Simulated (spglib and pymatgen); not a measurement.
A powder of La5FePb3 is hexagonal.

Simulated powder pattern, Ag Kα, λ = 0.560885 Å (kinematic, ideal powder, no thermal factors, no anomalous dispersion; the 18 strongest lines at most, above 1 %, up to 2θ = 30°):

| 2θ (°) | I/Imax (%) |
|---|---|
| 8.02 | 12 |
| 8.96 | 21 |
| 10.16 | 15 |
| 11.11 | 100 |
| 11.17 | 75 |
| 11.53 | 33 |
| 11.81 | 11 |
| 14.06 | 13 |
| 14.58 | 23 |
| 16.07 | 14 |
| 16.89 | 34 |
| 17.98 | 13 |
| 19.27 | 13 |
| 19.37 | 11 |
| 20.54 | 12 |
| 21.29 | 27 |
| 21.41 | 13 |
| 24.77 | 11 |

Question: Assign Miller indices and find the cell.

Answer: Centring P, a = 9.675 Å, b = 9.675 Å, c = 7.178 Å, α = 90.00°, β = 90.00°, γ = 120.00°. Lines: 8.02° (1 1 -2 1), 8.96° (0002), 10.16° (2 1 -3 0), 11.11° (2 1 -3 1), 11.17° (1 1 -2 2), 11.53° (3 0 -3 0), 11.81° (2 0 -2 2), 14.06° (2 2 -4 1), 14.58° (3 1 -4 1), 16.07° (2 2 -4 2), 16.89° (2 1 -3 3), 17.98° (0004), 19.27° (5 0 -5 0), 19.37° (3 1 -4 3), 20.54° (3 3 -6 1), 21.29° (5 0 -5 2), 21.41° (3 0 -3 4), 24.77° (2 1 -3 5). The structure behind the pattern has space group P6₃/mcm (No. 193); the lines alone need not fix it.

The structure is the DFT-relaxed one (GGA, GGA+U or r2SCAN) of Materials Project entry mp-1188583. Analysis: spglib and pymatgen, 0.01 Å.
